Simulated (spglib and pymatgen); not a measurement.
K2MoCl5O structure problem

K$_{2}$MoCl$_{5}$O: orthorhombic, a = 13.8330 Å, b = 10.0386 Å, c = 7.1298 Å, α = 90.00°, β = 90.00°, γ = 90.00°.

Problem. Compute d for (3 0 -2) and (113) and their interplanar angle.

Solution. d(3 0 -2) = 2.820 Å, d(113) = 2.281 Å, angle between normals 131.2°; both lie in the zone [2 -11 3].

Problem. Give the spacings of the planes (103) and (100) and the angle between them.

Solution. d(103) = 2.342 Å, d(100) = 13.833 Å, angle between normals 80.3°; both lie in the zone [010].

Problem. Compute d for (0 2 -1) and (010) and their interplanar angle.

Solution. d(0 2 -1) = 4.104 Å, d(010) = 10.039 Å, angle between normals 35.1°; both lie in the zone [100].

Structure: Materials Project mp-559914, relaxed with DFT. (spglib and pymatgen; tolerance 0.01 Å.)
